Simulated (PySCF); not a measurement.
Exercise with solution: oscillator strength and radiative lifetime

Ge₂H₅, SMILES [GeH2][GeH3] (connectivity only; charge and spin as stated), charge +1, multiplicity 1.

Geometry: ωB97X-D3(BJ)/def2-TZVP. The multiplicity is an assumed one; other spin states were not compared. The isomer is the one that the SMILES or the coordinates give; other isomers of the formula were not compared.

TDDFT-M06-2X/def2-SVPD run with PySCF puts the first singlet state with f over 0.02 at 5.64 eV (vertical), with the transition dipole (-0.487, 0.158, 0.000) in atomic units.

Find the oscillator strength, the wavelength and the radiative lifetime that this transition would have in vacuum if emission retraced absorption.


|μ|² = 0.2621 au, so |μ| = 1.30 D. ΔE = 5.64/27.211 = 0.2073 hartree. f = (2/3) ΔE |μ|² = 0.036 (the program prints 0.036).
λ = 1239.84/5.64 = 220 nm; ν = 45490 cm⁻¹.
Einstein's coefficient A = 0.6670 ν² f s⁻¹ (ν in cm⁻¹) = 5.0e7 s⁻¹, so τ = 1/A = 20 ns. This state is S4; the lower singlets have f = 0.003, 0.001, 0.002. The figure is the radiative limit of this one transition; relaxation, internal conversion, crossing to triplets and a medium change what is measured.
